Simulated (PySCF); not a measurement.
AlCl₂, SMILES [Cl][Al+][Cl], charge +1. Geometry: TPSSh-D3(BJ)/def2-TZVP. The spin state was assumed, not searched. The isomer is the one that the SMILES or the coordinates give; other isomers of the formula were not compared.

Level of theory: TPSSh-D3(BJ)/def2-TZVP (PySCF 2.14.0).

Harmonic wavenumbers (cm⁻¹): 134, 134, 423, 797. Rotational constants (GHz): 1.778 (linear); symmetry number 2.

Problem. Work out the zero-point energy and the ideal-gas rigid-rotor harmonic-oscillator thermochemistry at 298.15 K and 1 atm.

Solution. ZPE = ½ Σ hcν = ½ × 1488 cm⁻¹ = 8.90 kJ/mol. H − E(el) = 22.07 kJ/mol. Entropy in J/(mol K): translation 165.91, rotation 70.39, vibration 28.72, total 265.02. G − E(el) = -56.95 kJ/mol. Cp = 53.85 J/(mol K). Modes under 150 cm⁻¹ make the vibrational entropy uncertain.
